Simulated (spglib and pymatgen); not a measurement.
Space group Imma (No. 74); a = 4.7626 Å, b = 7.7625 Å, c = 8.3145 Å, α = 90.00°, β = 90.00°, γ = 90.00°

```
atom  site  symmetry       x       y       z
----  ----  --------  ------  ------  ------
Sr      4e       mm2  0.0000  0.2500  0.0450
Ag      8h       m..  0.0000  0.0546  0.6623
```

Problem. How many optical modes are there at Γ, of which symmetry, and which show in IR and Raman spectra?

Solution. Point group mmm, 6 atoms in the primitive cell, 18 modes. Γ = 3Ag + B1g + 2B2g + 3B3g + Au + 3B1u + 3B2u + 2B3u. Acoustic: B1u + B2u + B3u. IR active: 2B1u + 2B2u + B3u. Raman active: 3Ag + B1g + 2B2g + 3B3g. Silent: Au. (Labels as in phonopy's character tables, standard setting.)

The structure is the DFT-relaxed one (GGA, GGA+U or r2SCAN) of Materials Project entry mp-30356. Analysis: spglib and pymatgen, 0.01 Å.
